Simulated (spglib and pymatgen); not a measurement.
The cell below is in an arbitrary setting: basis, origin, orientation and order of atoms are not standard.

```yaml
crystal:
  lattice:
    - [0.00000, 0.00000, -7.23790]
    - [18.58961, 4.51558, -7.23790]
    - [18.58961, 0.00000, 0.00000]
  atoms:
    - { symbol: Rh, position: [0.98686, 0.72060, 0.67149] }
    - { symbol: Rh, position: [0.75436, 0.22060, 0.85033] }
    - { symbol: Rh, position: [0.21728, 0.22060, 0.35033] }
    - { symbol: Rh, position: [0.98686, 0.22060, 0.60085] }
    - { symbol: Rh, position: [0.98478, 0.72060, 0.17149] }
    - { symbol: Rh, position: [0.75436, 0.72060, 0.42201] }
    - { symbol: Rh, position: [0.98478, 0.22060, 0.10085] }
    - { symbol: Rh, position: [0.21728, 0.72060, 0.92201] }
    - { symbol: Sm, position: [0.23708, 0.72060, 0.49381] }
    - { symbol: Sm, position: [0.73456, 0.22060, 0.27853] }
    - { symbol: Sm, position: [0.23708, 0.22060, 0.77853] }
    - { symbol: Sm, position: [0.73456, 0.72060, 0.99381] }
    - { symbol: Sn, position: [0.71875, 0.22060, 0.70398] }
    - { symbol: Sn, position: [0.25289, 0.72060, 0.06836] }
    - { symbol: Sn, position: [0.60157, 0.72060, 0.16803] }
    - { symbol: Sn, position: [0.45878, 0.22060, 0.94203] }
    - { symbol: Sn, position: [0.45878, 0.72060, 0.33031] }
    - { symbol: Sn, position: [0.37007, 0.22060, 0.60431] }
    - { symbol: Sn, position: [0.51286, 0.72060, 0.83031] }
    - { symbol: Sn, position: [0.25289, 0.22060, 0.20398] }
    - { symbol: Sn, position: [0.37007, 0.72060, 0.66803] }
    - { symbol: Sn, position: [0.93387, 0.22060, 0.45422] }
    - { symbol: Sn, position: [0.71875, 0.72060, 0.56836] }
    - { symbol: Sn, position: [0.60157, 0.22060, 0.10431] }
    - { symbol: Sn, position: [0.03777, 0.22060, 0.95422] }
    - { symbol: Sn, position: [0.93387, 0.72060, 0.81812] }
    - { symbol: Sn, position: [0.51286, 0.22060, 0.44203] }
    - { symbol: Sn, position: [0.03777, 0.72060, 0.31812] }
```

Problem. Determine the space group and list the independent atoms.

Solution. Orthorhombic, point group mmm, Pearson symbol oP28; the primitive cell holds 28 atoms. Sites, in one of the equivalent choices of origin:

Space group Pnma (No. 62); a = 18.590 Å, b = 4.516 Å, c = 7.238 Å, α = β = γ = 90.00°

```tsv
atom	site	symmetry	x	y	z
Sm	4c	.m.	0.1424	0.7500	0.0013
Sn	4c	.m.	0.1819	0.2500	0.3019
Sn	4c	.m.	0.1941	0.2500	0.7230
Sn	4c	.m.	0.0319	0.2500	0.8658
Sn	4c	.m.	0.0678	0.7500	0.4829
Rh	4c	.m.	0.0353	0.2500	0.2490
Rh	4c	.m.	0.2858	0.2500	0.0185
```

The structure is the DFT-relaxed one (GGA, GGA+U or r2SCAN) of Materials Project entry mp-1194122. By spglib and pymatgen, symprec 0.01 Å.
